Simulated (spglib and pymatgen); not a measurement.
Space group I-43m (No. 217); a = b = c = 11.2121 Å, α = β = γ = 90.00°

```csv
atom,site,symmetry,x,y,z
Dy,8c,.3m,0.1859,0.1859,0.1859
Dy,2a,-43m,0.0000,0.0000,0.0000
Mg,24g,..m,0.1431,0.1431,0.4651
Mg,24g,..m,0.0906,0.0906,0.7180
```

Primitive lattice vectors (Å):
```
-5.6061   5.6061   5.6061
 5.6061  -5.6061   5.6061
 5.6061   5.6061  -5.6061
```

### Question
Give the reciprocal lattice vectors (with 2π) and the volume of the Brillouin zone.

### Answer
rows in 1/Å:
```
0.0000  0.5604  0.5604
0.5604  0.0000  0.5604
0.5604  0.5604  0.0000
```

Zone volume 0.3520 Å⁻³.

### Question
Reduce the Γ-centred 4×4×4 Monkhorst–Pack mesh by symmetry and time reversal: how many points are left?

### Answer
8 of 64.

### Question
Give a standard band path and its points in this reciprocal basis.

### Answer
This is not unique; one that fits is the path of Hinuma et al. (seekpath, lattice type cI1): Γ–H, H–N, N–Γ, Γ–P, P–H, P–N.

```tsv
point	k1	k2	k3
Γ	0.0000	0.0000	0.0000
H	0.5000	-0.5000	0.5000
N	0.0000	0.0000	0.5000
P	0.2500	0.2500	0.2500
```

Coordinates from mp-672670 of the Materials Project (computed, not measured). (spglib and pymatgen; tolerance 0.01 Å.)
